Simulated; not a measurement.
A geometry optimisation was started from the structure below. C3Ti3, start arrangement: pentagonal pyramid, atoms in the order Ti-C-Ti-C-Ti-C.

```xyz
6

Ti     1.9512     0.0000    -0.2026
C      0.6030     1.8557    -0.2026
Ti    -1.5786     1.1469    -0.2026
C     -1.5786    -1.1469    -0.2026
Ti     0.6030    -1.8557    -0.2026
C      0.0000     0.0000     1.0131
```
Charge 0, spin multiplicity 1.

Calculation: PBE0-D3(BJ)/def2-TZVP, restricted.

After 16 energy evaluations the energy has fallen by 824.8 kJ/mol and the atoms rearrange to a network that is three-dimensional, 12 bonds (2 C with 3 neighbours, 1 C with 5 neighbours, 2 Ti with 4 neighbours, 1 Ti with 5 neighbours). Against the start: Newly counted as bonds: C2–C6 (2.30 → 1.44 Å), C4–C6 (2.30 → 1.44 Å). The end point (Cs): minimum.

Final geometry:
```xyz
6

Ti     1.6612     0.2021    -0.4272
C      0.3206     1.3671     0.4180
Ti    -1.0885     0.7908    -0.7246
C     -1.2011    -0.7273     0.4180
Ti     0.3212    -1.6423    -0.4272
C     -0.0133     0.0097     0.7432
```

The multiplicity was held at 1; other spin states were not compared, and one may lie lower. Bonds are judged by distance (1.2 times the sum of covalent radii, 1.32 for bridging hydrogen, 1.5 where pieces are held stiffly; atoms across a flat four-ring of two O, N, S or halogen bridges, and doubly bridged s-block atoms, are not joined).
